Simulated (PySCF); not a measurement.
Gas-phase reaction: CH3C(CH3)2CH3 + CH3 → 3 C2H5

Computed with PySCF and rigid-rotor harmonic-oscillator thermochemistry at 1 bar. 'Table' is the NASA 1993 thermochemical table (part measured, part estimated). S°(298 K) at PBE0/def2-TZVP differs from the NASA 1993 table for C2H5 (+9 J/mol/K); whether the harmonic model or the table's entry is off was not settled. † marks an energy on the PBE0/def2-TZVP geometry and frequencies; other levels use their own. CCSD(T) freezes the core. 6-31G* has spherical d functions here. Open shells (unrestricted): CH3 (multiplicity 2), C2H5 (multiplicity 2); the rest are closed-shell singlets. B3LYP is the form with VWN-RPA correlation. CCSD(T) isn't extrapolated to the basis-set limit. The harmonic model lacks anharmonicity and excited electronic states, which grow with temperature; levels with a mode under 35 cm⁻¹ are left out. Internal rotation in CH3C(CH3)2CH3, C2H5 is treated as a harmonic vibration of one conformer, which makes the entropy rough. The table's entry may be an old estimate for CH3C(CH3)2CH3, C2H5 (not checked at source).

log10 K (1 bar standard state):

```
T (K)  table  B3LYP/6-31G*  B3LYP/def2-TZVP†  CCSD(T)/def2-SVP†
-----  -----  ------------  ----------------  -----------------
1000    -7.4          -3.8              -2.7               -6.0
1600    -0.6           2.7               3.5                1.4
1800     0.6           3.9               4.6                2.8
2000     1.5           4.9               5.5                3.8
2500     3.1           6.6               7.1                5.7
```
Ten kJ in ΔG° is worth 0.52 decades in K at 1000 K and 0.21 at 2500 K.
